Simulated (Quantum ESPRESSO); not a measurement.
Output of a Quantum ESPRESSO run (abridged):

```
     file Ba.pbe-spn-kjpaw_psl.1.0.0.UPF: wavefunction(s)  5S 6S renormalized
     G-vector sticks info
     --------------------
     sticks:   dense  smooth     PW     G-vecs:    dense   smooth      PW
     Sum        1805     909    277                48653    17309    2899

     bravais-lattice index     =            3
     lattice parameter (alat)  =       9.4390  a.u.
     unit-cell volume          =     420.4816 (a.u.)^3
     number of atoms/cell      =            1
     number of atomic types    =            1
     number of electrons       =        10.00
     number of Kohn-Sham states=            9
     kinetic-energy cutoff     =      45.0000  Ry
     charge density cutoff     =     360.0000  Ry
     scf convergence threshold =      1.0E-10
     mixing beta               =       0.3000
     number of iterations used =            8  plain     mixing
     Exchange-correlation= SLA  PW   PBX  PBC
                           (   1   4   3   4   0   0   0)

     crystal axes: (cart. coord. in units of alat)
               a(1) = (   0.500000   0.500000   0.500000 )
               a(2) = (  -0.500000   0.500000   0.500000 )
               a(3) = (  -0.500000  -0.500000   0.500000 )

     reciprocal axes: (cart. coord. in units 2 pi/alat)
               b(1) = (  1.000000  0.000000  1.000000 )
               b(2) = ( -1.000000  1.000000  0.000000 )
               b(3) = (  0.000000 -1.000000  1.000000 )

     ./Ba.pbe-spn-kjpaw_psl.1.0.0.UPF
     Pseudo is Projector augmented-wave + core cor, Zval = 10.0
     Shape of augmentation charge: PSQ
     Using radial grid of 1251 points,  7 beta functions with:
     Q(r) pseudized with 0 coefficients

     atomic species   valence    mass     pseudopotential
     Ba               10.00   137.32700     Ba( 1.00)

     48 Sym. Ops., with inversion, found

     point group O_h (m-3m)
     there are 10 classes
   Cartesian axes

     site n.     atom                  positions (alat units)
         1        Ba     tau(   1) = (   0.0000000   0.0000000   0.0000000  )

   Crystallographic axes

     site n.     atom                  positions (cryst. coord.)
         1        Ba     tau(   1) = (  0.0000000  0.0000000  0.0000000  )

     number of k points=    29  Gaussian smearing, width (Ry)=  0.0073
                       cart. coord. in units 2pi/alat
        k(    1) = (   0.0000000   0.0000000   0.0000000), wk =   0.0039062
        k(    2) = (   0.0000000  -0.1250000   0.1250000), wk =   0.0468750
        k(    3) = (   0.0000000  -0.2500000   0.2500000), wk =   0.0468750
   [... 26 lines left out ...]

     Dense  grid:    48653 G-vectors     FFT dimensions: (  50,  50,  50)

     Smooth grid:    17309 G-vectors     FFT dimensions: (  36,  36,  36)

     Initial potential from superposition of free atoms

     starting charge       9.9830, renormalised to      10.0000

     Self-consistent Calculation

     iteration #  1     ecut=    45.00 Ry     beta= 0.30
     Davidson diagonalization with overlap

---- Real-time Memory Report at c_bands before calling an iterative solver
           212 MiB given to the printing process from OS
            40 MiB allocation reported by mallinfo(arena+hblkhd)
------------------
     ethr =  1.00E-02,  avg # of iterations =  7.2

     Threshold (ethr) on eigenvalues was too large:
     Diagonalizing with lowered threshold

     Davidson diagonalization with overlap

---- Real-time Memory Report at c_bands before calling an iterative solver
           221 MiB given to the printing process from OS
            52 MiB allocation reported by mallinfo(arena+hblkhd)
------------------
     ethr =  8.24E-06,  avg # of iterations =  9.6

     total energy              =    -436.18114380 Ry
     estimated scf accuracy    <       0.00081372 Ry

     iteration #  2     ecut=    45.00 Ry     beta= 0.30
     Davidson diagonalization with overlap

---- Real-time Memory Report at c_bands before calling an iterative solver
           224 MiB given to the printing process from OS
            54 MiB allocation reported by mallinfo(arena+hblkhd)
------------------
     ethr =  8.14E-06,  avg # of iterations =  1.0

     total energy              =    -436.18137336 Ry
     estimated scf accuracy    <       0.00041077 Ry

     iteration #  3     ecut=    45.00 Ry     beta= 0.30
     Davidson diagonalization with overlap

---- Real-time Memory Report at c_bands before calling an iterative solver
           224 MiB given to the printing process from OS
            55 MiB allocation reported by mallinfo(arena+hblkhd)
------------------
     ethr =  4.11E-06,  avg # of iterations =  1.9

     total energy              =    -436.18141271 Ry
     estimated scf accuracy    <       0.00001005 Ry

   [... 7 blocks of this kind left out ...]

     iteration # 11     ecut=    45.00 Ry     beta= 0.30
     Davidson diagonalization with overlap

---- Real-time Memory Report at c_bands before calling an iterative solver
           229 MiB given to the printing process from OS
            59 MiB allocation reported by mallinfo(arena+hblkhd)
------------------
     ethr =  2.40E-12,  avg # of iterations =  1.0

     total energy              =    -436.18141671 Ry
     estimated scf accuracy    <          3.0E-10 Ry

     iteration # 12     ecut=    45.00 Ry     beta= 0.30
     Davidson diagonalization with overlap

---- Real-time Memory Report at c_bands before calling an iterative solver
           229 MiB given to the printing process from OS
            59 MiB allocation reported by mallinfo(arena+hblkhd)
------------------
     ethr =  2.40E-12,  avg # of iterations =  1.0

     End of self-consistent calculation

          k = 0.0000 0.0000 0.0000 (  2123 PWs)   bands (ev):

   -22.9322  -7.8718  -7.8718  -7.8718   3.1862   7.7838   7.7838   7.7838
     9.1983

     occupation numbers
     1.0000   1.0000   1.0000   1.0000   1.0000   0.0000   0.0000   0.0000
     0.0000

          k = 0.0000-0.1250 0.1250 (  2149 PWs)   bands (ev):

   -22.9256  -7.9462  -7.8947  -7.8723   3.4755   7.5535   7.6233   8.0802
     8.9016

     occupation numbers
     1.0000   1.0000   1.0000   1.0000   1.0000   0.0000   0.0000   0.0000
     0.0000

   [... 27 blocks of this kind left out ...]

     the Fermi energy is     5.9049 ev

!    total energy              =    -436.18141671 Ry
     estimated scf accuracy    <          5.4E-11 Ry
     smearing contrib. (-TS)   =      -0.00031955 Ry
     internal energy E=F+TS    =    -436.18109716 Ry

     The total energy is F=E-TS. E is the sum of the following terms:
     one-electron contribution =     -11.11399957 Ry
     hartree contribution      =       8.60062225 Ry
     xc contribution           =     -20.16370724 Ry
     ewald contribution        =     -38.55531455 Ry
     one-center paw contrib.   =    -374.94869804 Ry
      -> PAW hartree energy AE =      28.56138374 Ry
      -> PAW hartree energy PS =     -28.46132782 Ry
      -> PAW xc energy AE      =    -394.19410254 Ry
      -> PAW xc energy PS      =      19.14534858 Ry
      -> total E_H with PAW    =       8.70067816 Ry
      -> total E_XC with PAW   =    -395.21246120 Ry

     convergence has been achieved in  12 iterations

     Forces acting on atoms (cartesian axes, Ry/au):

     atom    1 type  1   force =     0.00000000    0.00000000    0.00000000

     Total force =     0.000000     Total SCF correction =     0.000000

          total   stress  (Ry/bohr**3)                   (kbar)     P=        1.05
   0.00000717   0.00000000  -0.00000000            1.05        0.00       -0.00
   0.00000000   0.00000717   0.00000000            0.00        1.05        0.00
  -0.00000000   0.00000000   0.00000717           -0.00        0.00        1.05

   JOB DONE.
```

Problem. Write an input that gives this output.

Solution. Other spellings and defaults could give the same log, and not every line can be read from it. The input that was run (DFT, PBE, plane waves, SSSP 1.1.2 efficiency (PBE) pseudopotentials):

```fortran
&CONTROL
   calculation = 'scf'
   prefix = 'run'
   outdir = './out'
   pseudo_dir = './'
   verbosity = 'high'
   tprnfor = .true.
   tstress = .true.
/
&SYSTEM
   ibrav = 3
   celldm(1) = 9.438993020
   nat = 1
   ntyp = 1
   ecutwfc = 45
   ecutrho = 360
   occupations = 'smearing'
   smearing = 'gaussian'
   degauss = 0.0073499
/
&ELECTRONS
   conv_thr = 1e-10
   mixing_beta = 0.3
/
ATOMIC_SPECIES
Ba   137.3270  Ba.pbe-spn-kjpaw_psl.1.0.0.UPF
ATOMIC_POSITIONS {crystal}
Ba    0.000000000    0.000000000    0.000000000
K_POINTS {automatic}
8 8 8  0 0 0
```

The starting cell has typed, rounded lattice constants, without a prior relaxation at this level. Its lattice was rescaled by up to half a per cent.
